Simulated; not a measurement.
# Squeezing and shearing P2_1/m (COD entry) LaCN2Cl, displaced supercell (120 atoms), part 2 of 3

Aim: relax P2_1/m (COD entry) LaCN2Cl, displaced supercell (120 atoms), then change its volume and shape to read moduli from the stress.

Kohn-Sham DFT, PBE, PAW (set soft_2), plane waves.

The cell: 24 La, 24 C, 48 N and 24 Cl. Sampling is at Γ alone. Spin–orbit coupling is left out.

So far. Step 2 (Single point at the start): The r.m.s. force at the start is 1.6 eV/Å. Step 3 (Cell and atoms relaxed): The relaxation converged after 7 steps, with a largest force component of 0.0043 eV/Å.

## Step 4: Single point at the relaxed geometry

The electronic structure is read at the final geometry, in a run of its own.

input.yaml

```yaml
crystal:
  lattice:
    - [10.74305, 6.0e-05, 0.04342]
    - [6.0e-05, 12.12408, 2.0e-05]
    - [-2.77698, 2.0e-05, 15.04107]
  atoms:
    - { symbol: La, position: [0.41153, 0.08338, 0.13239] }
    - { symbol: La, position: [0.08768, 0.25004, 0.36822] }
    - { symbol: C, position: [0.3261, 0.08339, 0.32125] }
    - { symbol: C, position: [0.17307, 0.25004, 0.17933] }
    - { symbol: "N", position: [0.28307, 0.25004, 0.16899] }
    - { symbol: "N", position: [0.21611, 0.08338, 0.33161] }
    [... 108 atom lines left out ...]
    - { symbol: "N", position: [0.78308, 0.91673, 0.66895] }
    - { symbol: "N", position: [0.7161, 0.75005, 0.8316] }
    - { symbol: "N", position: [0.56148, 0.91672, 0.69176] }
    - { symbol: "N", position: [0.93769, 0.75006, 0.80879] }
    - { symbol: Cl, position: [0.87296, 0.91669, 0.98028] }
    - { symbol: Cl, position: [0.62629, 0.75002, 0.52034] }
kpoints:
  mp_grid: { grid: [1, 1, 1] }
hamiltonian:
  xc: pbe
scf:
  occupations: { method: fixed }
output:
  forces: true
  stress: true
  populations: true
  dos:
    method: { smearing: { sigma: 0.08 } }
    de: 0.1
    projected: { site_lists: { C: [C], Cl: [Cl], La: [La], "N": ["N"] } }
  eigenvalues: true
  write_density: true
  write_potential: true
  volumetric_format: npy
```

Launch:

```bash
$ dft run input.yaml --threads 4 --pin off --max-ram 8192MiB --backend cpu --events-out ev --progress --plain --runs-dir out
```

Numbers of over 12 decimals in the logs are rounded to 6 here.

The program printed:

```text
La: projections on atomic orbitals take those of the free atom [Kr 4d10] 4f0 5s2 5p6 5d1 6s2, of charge +0.00 (hamiltonian.pseudopotentials.projection_atoms); the dataset's partial waves leave at most 1.9e-5 of an orbital's norm unspanned inside its sphere
[...]
Crystal: 120 atoms, lattice volume = 1960.555 Å³
Basis set: ecut = 420 eV, 38277 PW (Γ), exchange–correlation on 144×180×216 points (8 copies of the dense FFT grid, shifted against one another)
Bands: 504, of which v1, the nominal top of the filled ones, is band 384 counted from 1 (383 counted from 0)
Symmetry: 1 space group operations
[...]
k-points: 1
[...]
SCF iter   1: F=—  HF=-200512.645937 eV  |F-HF|=—  |Δ(HF+E_count)|=         —  Δρ=3.20e-3  dr2=1.32e-1  ethr=1.77e-3  ⟨swp⟩=5.0  Hψ=1819  notcnv=0  defer=77
[...]
SCF iter   9: F=-200512.757134 eV  HF=-200512.757134 eV  |F-HF|=7.74e-9  |Δ(HF+E_count)|=   1.77e-7  Δρ=9.61e-7  dr2=2.51e-8  ethr=1.30e-11  ⟨swp⟩=19.0  Hψ=4263  notcnv=0
SCF 1 converged in 9 iterations: F = -200512.757134 eV  dr2 = 2.51e-8
[...]
SCF converged after 9 iterations
Free energy (F): -200512.757134 eV
[...]
Internal energy: -200512.757134 eV  (E = F + TS)
E sigma→0 (E₀):  -200512.757134 eV
Fermi energy:    6.865374 eV
[...]
--- Forces (eV/Å), atoms counted from 1 ---
  atom   1  La     0.00186182    -0.00153110    -0.00063952
  atom   2  La    -0.00220864    -0.00006012    -0.00132413
  atom   3  C     -0.00395249    -0.00098972    -0.00190767
  atom   4  C      0.00239752    -0.00018323     0.00192613
  atom   5  N     -0.00459759     0.00003682     0.00149955
  atom   6  N      0.00459790     0.00014694    -0.00198045
  atom   7  N      0.00144821     0.00002129     0.00078898
  atom   8  N      0.00054629     0.00003988     0.00040442
  atom   9  Cl     0.00238642    -0.00008745     0.00230331
  atom  10  Cl    -0.00224205     0.00028186    -0.00115266
  atom  11  La     0.00175721    -0.00124423     0.00218869
  atom  12  La    -0.00180495    -0.00044720    -0.00218414
  atom  13  C      0.00454639    -0.00004907    -0.00337844
  atom  14  C      0.00871645    -0.00071087    -0.00014526
[...]
atom 119  Cl     0.00298013     0.00023686     0.00229775
  atom 120  Cl    -0.00307196     0.00048150    -0.00304342
  max |Σ_I F_I| component: 9.98e-5 eV/Å
--- Stress (GPa, compression-positive) ---
        0.010727      -0.000650       0.012702
       -0.000650       0.009471      -0.000070
        0.012701      -0.000070       0.000320
  P = ⅓ Tr σ = 0.0068 GPa (0.068 kbar)
--- Band table (eV) ---
[...]
--- Löwdin populations: 120 sites ---
  site symbol       q [e]
     0     La     10.0218
     1     La     10.0219
     2      C      3.6817
[...]
119     Cl      7.2848
  spilling = 0.004735 (of n_electrons = 768.000000)
```

The job ended after 36 s (4 threads of Intel Xeon Platinum 8488C (Sapphire Rapids), shared host; peak memory 3 GiB).

Numbers from this run:

| Quantity | Value |
| --- | --- |
| free energy | -200512.7571 eV |
| free energy per atom | -1670.9396 eV/atom |
| SCF cycles | 9 |
| pressure | 0.006839 GPa |
| r.m.s. force component | 0.00227 eV/Å |
| longest force | 0.00875 eV/Å |
| Fermi energy | 6.865 eV |
| gap (highest filled to lowest empty level) | 3.209 eV |
| spilling of the projection | 0.004735 |

Löwdin charges by element and coordination (they lack the spilled electrons, 0.030 e an atom on average):

| element | coordination | atoms | mean charge (e) | spread | least | most |
| --- | --- | --- | --- | --- | --- | --- |
| C | all | 24 | 0.318 | 0 | 0.318 | 0.318 |
| Cl | all | 24 | -0.285 | 0 | -0.285 | -0.285 |
| La | all | 24 | 0.978 | 0 | 0.978 | 0.978 |
| N | all | 48 | -0.430 | 0.0202 | -0.450 | -0.410 |
| N | 3 | 24 | -0.410 | 0 | -0.410 | -0.410 |
| N | 4 | 24 | -0.450 | 0 | -0.450 | -0.450 |

States in the cell by windows of 0.5 eV, zero at the Fermi level; the larger projections on atomic orbitals stand beside the total:

| from (eV) | to (eV) | total | N p | Cl p | C p | La d | N s |
| --- | --- | --- | --- | --- | --- | --- | --- |
| -10 | -6.5 | 0.0 | 0.0 | 0.0 | 0.0 | 0.0 | 0.0 |
| -6.5 | -6 | 3.0 | 1.4 | 0.1 | 0.0 | 0.3 | 0.6 |
| -6 | -5.5 | 7.0 | 3.3 | 0.1 | 0.2 | 0.8 | 1.4 |
| -5.5 | -5 | 39.2 | 18.4 | 1.1 | 4.3 | 4.0 | 6.9 |
| -5 | -4.5 | 49.1 | 22.8 | 1.9 | 14.1 | 2.8 | 4.1 |
| -4.5 | -4 | 36.2 | 17.6 | 2.3 | 9.1 | 2.5 | 2.9 |
| -4 | -3.5 | 54.5 | 25.8 | 5.8 | 13.1 | 3.8 | 3.9 |
| -3.5 | -3 | 17.2 | 4.3 | 9.1 | 0.6 | 0.9 | 1.3 |
| -3 | -2.5 | 29.7 | 2.9 | 22.2 | 1.1 | 2.0 | 0.2 |
| -2.5 | -2 | 51.7 | 4.5 | 39.7 | 1.5 | 3.8 | 0.3 |
| -2 | -1.5 | 31.3 | 2.1 | 25.7 | 0.6 | 1.7 | 0.1 |
| -1.5 | -1 | 26.4 | 8.6 | 14.1 | 0.2 | 2.8 | 0.0 |
| -1 | -0.5 | 43.3 | 32.4 | 4.8 | 0.4 | 3.3 | 0.3 |
| -0.5 | 0 | 38.0 | 31.9 | 2.0 | 0.3 | 1.4 | 0.1 |
| 0 | 0.5 | 5.3 | 4.6 | 0.3 | 0.0 | 0.1 | 0.0 |
| 0.5 | 3 | 0.0 | 0.0 | 0.0 | 0.0 | 0.0 | 0.0 |

The curve was stored every 0.10 eV, coarse against its broadening of 0.08 eV, so these counts are rough.

With fixed occupations the program's Fermi level is the highest filled level; weight inside the gap is the broadening of levels at its edges.

Between -26 and -10 eV lie 288 more states.

The stored curve holds about 720 of the 768 electrons; the rest, give or take the few that broadening carries across the Fermi level, lie in deeper levels below its range.

The levels nearest the highest filled one (over half full), pooled over k-points and spins:

| level less the highest filled one (eV) | occupation |
| --- | --- |
| -0.0954 | 2 |
| -0.0953 | 2 |
| -0.0545 | 2 |
| -0.0266 | 2 |
| -0.0206 | 2 |
| 0 | 2 |
| 3.21 | 0 |
| 3.27 | 0 |
| 3.27 | 0 |
| 3.29 | 0 |
| 3.36 | 0 |
| 3.36 | 0 |

Valence density in the ac plane at fractional y = 0.083, with atoms of La and C and N and Cl within 0.2 Å of it. It is the smooth field of the valence electrons, not physical close to the nuclei.

Ten even steps from '0' (0.0 e/Å³) to '9' (3.6 e/Å³), each cell a mean:
```
012331000000000012331000000000
000000000000000000000000000000
000000111000000000000111000000
100015886433443100015886433443
200015765456997200015765456997
000000001112332000000001112332
000000000000000000000000000000
100000000012332100000000012332
100000000134444100000000134444
000000000134442000000000134442
012333100001100012333100001100
024224200000000024224200000000
012331000000000012331000000000
000000000000000000000000000000
000000111000000000000111000000
100015886433443100015886433443
200015765456897200015765456897
000000111112332000000111112332
000000000000000000000000000000
100000000012332100000000012332
100000000134444100000000134444
000000000134442000000000134442
012333100001100012333100001100
024224200000000024224200000000
```
Columns run along a (10.7 Å), rows up along c (15.3 Å). Atoms in or near the plane, at fractional coordinates: La at (0.41, 0.13), C at (0.33, 0.32), N at (0.22, 0.33), N at (0.44, 0.31), Cl at (0.13, 0.02), La at (0.41, 0.63), C at (0.33, 0.82), N at (0.22, 0.83), N at (0.44, 0.81), Cl at (0.13, 0.52), La at (0.91, 0.13), C at (0.83, 0.32), N at (0.72, 0.33), N at (0.94, 0.31) and more.

Electrostatic potential energy in the ac plane at fractional y = 0.083, with atoms of La and C and N and Cl within 0.2 Å of it. With pseudopotentials it is smooth inside the atoms' cores, unlike the true potential.

Ten even steps from '0' (-48 eV) to '9' (13 eV), each cell a mean:
```
986558999999999986558999999999
999999999999999999999999999999
999999889999999999999889999999
999994114325656999994114325656
899994233013002899994233013002
999999998888668999999998888668
999999999998888999999999998888
789999999874334789999999874334
689999998732531689999998732531
799999998732224799999998732224
996324899877778996324899877778
973003799999999973003799999999
986558999999999986558999999999
999999999999999999999999999999
999999889999999999999889999999
999994114325656999994114325656
899994233013002899994233013002
999999998888668999999998888668
999999999998888999999999998888
789999999874334789999999874334
689999998732531689999998732531
799999998732224799999998732224
996434899877678996434899877678
973002799999999973002799999999
```
Columns run along a (10.7 Å; values clipped at the 3rd and 97th percentile), rows up along c (15.3 Å). Atoms in or near the plane, at fractional coordinates: La at (0.41, 0.13), C at (0.33, 0.32), N at (0.22, 0.33), N at (0.44, 0.31), Cl at (0.13, 0.02), La at (0.41, 0.63), C at (0.33, 0.82), N at (0.22, 0.83), N at (0.44, 0.81), Cl at (0.13, 0.52), La at (0.91, 0.13), C at (0.83, 0.32), N at (0.72, 0.33), N at (0.94, 0.31) and more.

The highest filled and lowest empty levels differ by 3.21 eV at Γ alone; the mesh holds the band edges only if they fold onto it, so the gap at this level can be narrower or closed. Mean Löwdin charges: C +0.32, Cl -0.28, La +0.98, N -0.43 e (they miss 0.47 % of the electrons, so they add up to more than the cell's charge).

## Step 5: Volume -3 %

The relaxed cell is scaled evenly and the atoms are relaxed again; the stress at the end gives one point of P(V).

input.yaml, the sections that differ from step 4:

```yaml
crystal:
  lattice:
    - [10.63453, 6.0e-05, 0.04298]
    - [6.0e-05, 12.00161, 2.0e-05]
    - [-2.74893, 2.0e-05, 14.88913]
  atoms:
    [... the 120 atom lines of step 4 ...]
output:
  forces: true
  eigenvalues: true
  stress: true
relax:
  f_tol: 0.05
  max_steps: 70
# kpoints, hamiltonian, scf: as in step 4
```

The program printed:

```text
Warning: output.stress: scf.convergence.dr2_threshold = 1e-7 eV (the SCF's general default) is looser than the 1.08e-8 eV advised for a printed stress (1e-10 eV for each atom of the cell: 120, of which 108 are counted). What an SCF threshold leaves in a stress goes as its square root, and in the free energy as the threshold itself, and one threshold admits the most on a small cell: [...]
[...]
Crystal: 120 atoms, lattice volume = 1901.740 Å³
Basis set: ecut = 420 eV, 37133 PW (Γ), exchange–correlation on 144×162×216 points (8 copies of the dense FFT grid, shifted against one another)
Bands: 504, of which v1, the nominal top of the filled ones, is band 384 counted from 1 (383 counted from 0)
Symmetry: 1 space group operations
[...]
k-points: 1
[...]
SCF iter   1: F=—  HF=-200511.945817 eV  |F-HF|=—  |Δ(HF+E_count)|=         —  Δρ=3.25e-3  dr2=1.25e-1  ethr=1.77e-3  ⟨swp⟩=5.0  Hψ=1889  notcnv=0  defer=109
[...]
SCF iter   5: F=—  HF=-200512.064906 eV  |F-HF|=—  |Δ(HF+E_count)|=   3.32e-4  Δρ=5.16e-5  dr2=5.02e-5  ethr=6.41e-8  ⟨swp⟩=2.0  Hψ=764  notcnv=0  defer=117
SCF iter   6: F=-200512.064951 eV  HF=-200512.064953 eV  |F-HF|=1.54e-6  |Δ(HF+E_count)|=   4.63e-5  Δρ=2.49e-5  dr2=1.18e-5  ethr=6.53e-9  ⟨swp⟩=15.0  Hψ=2892  notcnv=0
SCF 1 converged in 6 iterations: F = -200512.064951 eV  dr2 = 1.18e-5
[...]
relax step   1: F+E_penalty+E_count = -200512.06495129 eV  Δ(F+E_penalty+E_count) = +0.000e0 eV  max|allowed force component| = 9.247e-1 eV/Å  Δτ_max = 0.0000 Å  (6 SCF iters, dr2 threshold 6.25e-5 eV, accepted)
[...]
relax step   2: F+E_penalty+E_count = -200512.14960595 eV  Δ(F+E_penalty+E_count) = -8.465e-2 eV  max|allowed force component| = 3.486e-1 eV/Å  Δτ_max = 0.0361 Å  (6 SCF iters, dr2 threshold 5.34e-5 eV, accepted)
[...]
relax step   3: F+E_penalty+E_count = -200512.26429871 eV  Δ(F+E_penalty+E_count) = -1.147e-1 eV  max|allowed force component| = 5.210e-2 eV/Å  Δτ_max = 0.0375 Å  (7 SCF iters, dr2 threshold 7.59e-6 eV, accepted)
[...]
relax step   4: F+E_penalty+E_count = -200512.30466727 eV  Δ(F+E_penalty+E_count) = -4.037e-2 eV  max|allowed force component| = 3.788e-2 eV/Å  Δτ_max = 0.0282 Å  (9 SCF iters, accepted)
SCF converged after 9 iterations
Free energy (F): -200512.304667 eV
[...]
Internal energy: -200512.304667 eV  (E = F + TS)
E sigma→0 (E₀):  -200512.304667 eV
Fermi energy:    7.224881 eV
[...]
Σ components = -200512.304667   (vs F -200512.304667, Δ=0.00e0)
--- Forces (eV/Å), atoms counted from 1 ---
  atom   1  La     0.00119599     0.00035870    -0.00204270
  atom   2  La    -0.00123223     0.00000983     0.00206904
  atom   3  C     -0.03376876     0.00004554     0.02730215
  atom   4  C      0.03294044     0.00004551    -0.02721756
[...]
atom 120  Cl     0.00664060     0.00006350     0.00731058
  max |Σ_I F_I| component: 1.18e-4 eV/Å
--- Stress (GPa, compression-positive) ---
        2.886349      -0.000482      -0.148549
       -0.000482       2.640000      -0.000258
       -0.148550      -0.000258       1.983304
  P = ⅓ Tr σ = 2.5032 GPa (25.032 kbar)
--- Band table (eV) ---
[...]
--- Relaxed structure (4 steps of the walk, 4 accepted, 0 SCFs on fresh bases) ---
  F+E_penalty+E_count = -200512.30466727 eV   max|allowed force component| = 3.788e-2 eV/Å
  atoms:
    - { symbol: La, position: [0.412039, 0.083374, 0.131677] }
    - { symbol: La, position: [0.087161, 0.250044, 0.368909] }
    - { symbol: C, position: [0.325766, 0.083378, 0.320906] }
    - { symbol: C, position: [0.173435, 0.250041, 0.179679] }
[...]
- { symbol: Cl, position: [0.627056, 0.750043, 0.521431] }
```

Wall time 97 s (4 threads); peak memory 2.9 GiB.

The program notes that the SCF threshold is loose for the stress.

The relaxation converged after 4 steps, 0.240 eV below its start, with a largest force component of 0.038 eV/Å.

Volume -3 %: the energy stands 0.452 eV above that of the reference, at a pressure of 2.50 GPa.

## Step 6: Volume +3 %

The relaxed cell is scaled to another volume.

Input and log are left out; they have the form of those shown for this kind of step.

Elapsed: 93 s, on 4 threads of Intel Xeon Platinum 8488C (Sapphire Rapids), shared host; peak memory 3.1 GiB.

The relaxation converged after 4 steps, 0.226 eV below its start, with a largest force component of 0.0038 eV/Å.

Volume +3 %: the energy stands 0.392 eV above that of the reference, at a pressure of -2.11 GPa.

## Step 7: Volume -6 %

The relaxed cell is scaled to another volume.

Input and log are left out; they have the form of those shown for this kind of step.

The job ended after 1.9 min (4 threads of Intel Xeon Platinum 8488C (Sapphire Rapids), shared host; peak memory 2.8 GiB; 7.1 min of CPU time).

The relaxation converged after 5 steps, 1.01 eV below its start, with a largest force component of 0.0083 eV/Å.

Volume -6 %: the energy stands 1.90 eV above that of the reference, at a pressure of 5.49 GPa.

## Step 8: Volume +6 %

The relaxed cell is scaled to another volume.

Input and log are left out; they have the form of those shown for this kind of step.

It took 2.5 min on 4 threads of Intel Xeon Platinum 8488C (Sapphire Rapids), shared host; peak memory 3.1 GiB.

The relaxation converged after 5 steps, 0.875 eV below its start, with a largest force component of 0.013 eV/Å.

Volume +6 %: the energy stands 1.50 eV above that of the reference, at a pressure of -3.87 GPa.

## Step 9: Volume -10 %

The relaxed cell is scaled to another volume.

Input and log are left out; they have the form of those shown for this kind of step.

The job ended after 1.7 min (4 threads of Intel Xeon Platinum 8488C (Sapphire Rapids), shared host; peak memory 2.7 GiB; 6.3 min of CPU time).

The relaxation converged after 5 steps, 2.96 eV below its start, with a largest force component of 0.0068 eV/Å.

Volume -10 %: the energy stands 5.73 eV above that of the reference, at a pressure of 10.3 GPa.

## Step 10: Stretched by 1 % along x

The relaxed cell is strained along x alone, which gives the stiffness along x and its coupling to y and z.

input.yaml, the sections that differ from step 5:

```yaml
crystal:
  lattice:
    - [10.85048, 6.0e-05, 0.04342]
    - [6.0e-05, 12.12408, 2.0e-05]
    - [-2.80475, 2.0e-05, 15.04107]
  atoms:
    [... the 120 atom lines of step 4 ...]
# kpoints, hamiltonian, scf, output, relax: as in step 5
```

The program printed:

```text
[...]
Crystal: 120 atoms, lattice volume = 1980.161 Å³
Basis set: ecut = 420 eV, 38705 PW (Γ), exchange–correlation on 150×180×216 points (8 copies of the dense FFT grid, shifted against one another)
Bands: 504, of which v1, the nominal top of the filled ones, is band 384 counted from 1 (383 counted from 0)
Symmetry: 1 space group operations
[...]
k-points: 1
[...]
SCF iter   1: F=—  HF=-200512.321214 eV  |F-HF|=—  |Δ(HF+E_count)|=         —  Δρ=3.23e-3  dr2=1.46e-1  ethr=1.77e-3  ⟨swp⟩=5.0  Hψ=1794  notcnv=0  defer=92
[...]
SCF iter   6: F=-200512.418677 eV  HF=-200512.418677 eV  |F-HF|=5.25e-7  |Δ(HF+E_count)|=   4.36e-5  Δρ=3.19e-5  dr2=2.00e-5  ethr=8.14e-9  ⟨swp⟩=13.0  Hψ=2980  notcnv=0
SCF 1 converged in 6 iterations: F = -200512.418677 eV  dr2 = 2.00e-5
[...]
relax step   1: F+E_penalty+E_count = -200512.41867716 eV  Δ(F+E_penalty+E_count) = +0.000e0 eV  max|allowed force component| = 9.668e-1 eV/Å  Δτ_max = 0.0000 Å  (6 SCF iters, dr2 threshold 6.25e-5 eV, accepted)
[...]
relax step   2: F+E_penalty+E_count = -200512.64931144 eV  Δ(F+E_penalty+E_count) = -2.306e-1 eV  max|allowed force component| = 1.477e-1 eV/Å  Δτ_max = 0.0220 Å  (5 SCF iters, dr2 threshold 5.84e-5 eV, accepted)
[...]
relax step   3: F+E_penalty+E_count = -200512.65045349 eV  Δ(F+E_penalty+E_count) = -1.142e-3 eV  max|allowed force component| = 1.416e-1 eV/Å  Δτ_max = 0.0129 Å  (8 SCF iters, accepted)
[...]
relax step   4: F+E_penalty+E_count = -200512.66182783 eV  Δ(F+E_penalty+E_count) = -1.137e-2 eV  max|allowed force component| = 1.015e-2 eV/Å  Δτ_max = 0.0122 Å  (8 SCF iters, accepted)
SCF converged after 8 iterations
Free energy (F): -200512.661828 eV
[...]
Internal energy: -200512.661828 eV  (E = F + TS)
E sigma→0 (E₀):  -200512.661828 eV
Fermi energy:    6.758772 eV
[...]
--- Forces (eV/Å), atoms counted from 1 ---
  atom   1  La     0.00020862    -0.00118286     0.00714425
  atom   2  La     0.00168721    -0.00146330    -0.00959249
  atom   3  C     -0.00233694    -0.00009256    -0.00376913
  atom   4  C      0.00334435     0.00001554     0.00355656
  atom   5  N      0.00035478     0.00014488    -0.00032943
  atom   6  N     -0.00034144     0.00049984     0.00160726
  atom   7  N      0.00004561     0.00054388     0.00134247
  atom   8  N      0.00094724     0.00081992    -0.00048429
  atom   9  Cl    -0.00259667     0.00008156    -0.00066150
  atom  10  Cl     0.00293186     0.00013461     0.00050118
  atom  11  La    -0.00186868     0.00033603     0.00886204
  atom  12  La    -0.00069957    -0.00049576    -0.00775932
  atom  13  C     -0.00499214    -0.00033526    -0.00336007
  atom  14  C      0.00327016    -0.00056910     0.00294425
[...]
atom 119  Cl    -0.00220375     0.00008796     0.00018495
  atom 120  Cl     0.00206226     0.00001606    -0.00013182
  max |Σ_I F_I| component: 1.33e-5 eV/Å
--- Stress (GPa, compression-positive) ---
       -1.592154      -0.000436       0.125741
       -0.000436      -0.636026      -0.000167
        0.125740      -0.000167      -0.298560
  P = ⅓ Tr σ = -0.8422 GPa (-8.422 kbar)
--- Band table (eV) ---
[...]
--- Relaxed structure (4 steps of the walk, 4 accepted, 0 SCFs on fresh bases) ---
  F+E_penalty+E_count = -200512.66182783 eV   max|allowed force component| = 1.015e-2 eV/Å
  atoms:
    - { symbol: La, position: [0.410773, 0.083384, 0.132556] }
    - { symbol: La, position: [0.087926, 0.250054, 0.368029] }
    - { symbol: C, position: [0.326297, 0.083367, 0.321436] }
    - { symbol: C, position: [0.172406, 0.250039, 0.179135] }
[...]
- { symbol: Cl, position: [0.625477, 0.750043, 0.519337] }
```

Elapsed: 94 s, on 4 threads; peak memory 3 GiB; 5.8 min of CPU time.

The relaxation converged after 4 steps, 0.243 eV below its start, with a largest force component of 0.010 eV/Å.

Stretched by 1 % along x: the energy stands 0.0953 eV above that of the reference, at a pressure of -0.842 GPa.

[end of part 2 of 3]

[Logs are printed without paths, hosts, clocks, repeated set-up lines and the standing remarks that a program may print on its own settings, such as how far it seeks lower states.]

[Hosts, paths, dates, database ids (printed as entryN), source tags and the programs' standing remarks are cut or masked in the printed files.]
